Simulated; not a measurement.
System: HfS2/HfS2 (1T bilayer).

The cell holds 6 atoms: 2 Hf and 4 S. Its edges and angles: a = 3.569 Å, b = 3.569 Å, c = 41.200 Å, α = 90.0°, β = 90.0°, γ = 120.0°. Regions: layer 1 (HfS2), 3 atoms (1 Hf and 2 S); layer 2 (HfS2), 3 atoms (1 Hf and 2 S). Vacuum lies along c.

```xyz
6
Lattice="3.5689 0.0000 0.0000 -1.7844 3.0907 0.0000 0.0000 0.0000 41.2000" Properties=species:S:1:pos:R:3
Hf    0.0000    0.0000   17.5444
S     0.0000    2.0605   18.9929
S     1.7844    1.0302   16.0900
Hf    1.7844    1.0302   23.6556
S     0.0000    0.0000   25.1100
S     0.0000    2.0605   22.2071
```

The structure was relaxed with PBEsol-D3(BJ). In the band run's own cell and settings the largest force is 0.07 eV/Å. The runs that relaxed it are not among those shown. Spin-orbit coupling is left out unless a run names it.

Gaps computed with an electronic-structure code without a self-energy: PBEsol 0.87 eV and PBEsol+SOC 0.80 eV.

Estimate the G0W0@PBEsol gap with 6×6×1 mesh, 670 empty bands, screening to 75 eV, PAW set soft_1 files.

About 1.88 eV: on its mesh the run moves the gap from 0.87 eV by +1.01 eV. Spin-orbit coupling is not in that value; its −0.06 eV at the PBEsol level would bring it to about 1.81 eV. Bands and cutoff are finite, so the gap is not at the basis limit. The miss can reach some tenths of an eV and take either sign; the mesh is an error of its own. The mesh in the plane is coarse for a sheet; gap and any exciton binding can still move on denser ones. The many-body steps are scalar-relativistic: spin-orbit coupling is not in them.

Measured cost of this study's runs, whether or not they are used above (HfS2, 6 atoms, k-mesh 6×6×1, cutoff 420 eV), all on 8 threads of Arm Neoverse V1, shared host:

| run | level | empty bands | screening cutoff | frequencies | wall time |
| --- | --- | --- | --- | --- | --- |
| SCF and bands | PBEsol | – | – | – | 5 s |
| G0W0 | PBEsol | 670 | 75 eV | contour deformation | 5.7 min |
| SCF and bands | PBEsol, spin-orbit | – | – | – | 26 s |

[Paths, hosts, dates, memory and timing lines, banners, echoed tables and standing remarks are left out of the program output.]

[Logs are printed without paths, hosts, clocks, repeated set-up lines and the standing remarks that a program may print on its own settings, such as how far it seeks lower states.]

[Runs of the session that timed out or met a known fault of the program may be left out.]

[Cells called generated may have been cut or substituted from an entry of the Crystallography Open Database or the Materials Project.]

[Hosts, paths, dates, database ids (printed as entryN), source tags and the programs' standing remarks are cut or masked in the printed files.]
